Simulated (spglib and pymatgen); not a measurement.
```cif
data_I4La2
_chemical_formula_sum 'La2 I4'
_space_group_name_H-M_alt 'I4/mmm'
_space_group_IT_number 139
_space_group_name_Hall '-I 4 2'
_cell_length_a 3.95651
_cell_length_b 3.95651
_cell_length_c 14.47791
_cell_angle_alpha 90.000
_cell_angle_beta 90.000
_cell_angle_gamma 90.000
loop_
_atom_site_label
_atom_site_type_symbol
_atom_site_symmetry_multiplicity
_atom_site_Wyckoff_symbol
_atom_site_fract_x
_atom_site_fract_y
_atom_site_fract_z
_atom_site_occupancy
La1 La 2 a 0.00000 0.00000 0.00000 1
I1 I 4 e 0.00000 0.00000 0.36869 1
```

Problem. What layers does a cut along (101) meet, and what is the surface unit cell?

Solution. Surface mesh 3.957 Å × 7.761 Å, angle 104.8°, area 29.69 Å². The stacking repeats (up to a lateral shift) every 3.817 Å. Layers (atoms within 0.1 Å grouped), per mesh:

```json
[
 {"layer": "1", "height (Å)": "0.00", "atoms": "I", "gap to next (Å)": "1.00"},
 {"layer": "2", "height (Å)": "1.00", "atoms": "I", "gap to next (Å)": "1.41"},
 {"layer": "3", "height (Å)": "2.41", "atoms": "La", "gap to next (Å)": "1.41"}
]
```

The structure is the DFT-relaxed one (GGA, GGA+U or r2SCAN) of Materials Project entry mp-23194. Analysis: spglib and pymatgen, 0.01 Å.
